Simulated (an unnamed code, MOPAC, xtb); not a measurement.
Isomers of C2H6GeO: 1 is [GeH2]([CH]=C)[OH], 2 is C[O][Ge][CH3]; one conformer of each (the lowest of an xTB search), B3LYP-D3(BJ)/def2-TZVP minima.
Isomer 1 (charge 0, multiplicity 1, Z-matrix in Å and degrees):
```
C
C 1 1.3295
H 2 1.0854 1 122.18
H 2 1.0854 3 115.88 1 -179.76
H 1 1.0863 2 119.25 3 0.26
Ge 1 1.9459 5 118.32 2 -179.58
O 6 1.7983 1 110.03 5 60.15
H 7 0.9624 6 112.29 1 55.31
H 6 1.5347 7 102.84 8 176.26
H 6 1.5450 9 112.15 7 -118.45
```
Isomer 2 (charge 0, multiplicity 1):
| atom | x (Å) | y (Å) | z (Å) |
|---|---|---|---|
| C | 1.5459 | 0.2597 | -0.0196 |
| O | 1.1770 | -0.5674 | 1.0668 |
| Ge | -0.4425 | -1.0817 | 1.6519 |
| C | -1.6418 | -0.1452 | 0.3191 |
| H | 2.1566 | -0.3157 | -0.7206 |
| H | 2.1467 | 1.0939 | 0.3521 |
| H | 0.6845 | 0.6627 | -0.5575 |
| H | -1.5081 | 0.9398 | 0.3563 |
| H | -2.6840 | -0.3723 | 0.5500 |
| H | -1.4342 | -0.4737 | -0.7033 |

No zero-point or thermal terms.

The state that PM6 reach isn't checked.

Programs: unnamed code (Gaussian basis) for Hartree–Fock, density functionals and correlated methods; MOPAC for PM6 (differences of heats of formation); xtb for the GFN methods. Each number belongs to the level named beside it.

### Question
One of these levels gives -0.215 eV for the electronic energy of isomer 2 less that of isomer 1. Name it.
(A) GFN2-xTB
(B) PBE/def2-TZVPP
(C) PM6
(D) HF/cc-pVTZ

### Answer
B, PBE/def2-TZVPP. The others give -0.510 (PM6), -1.547 (GFN2-xTB), 0.148 (HF/cc-pVTZ)

The unnamed code is a quantum-chemistry and plane-wave program.
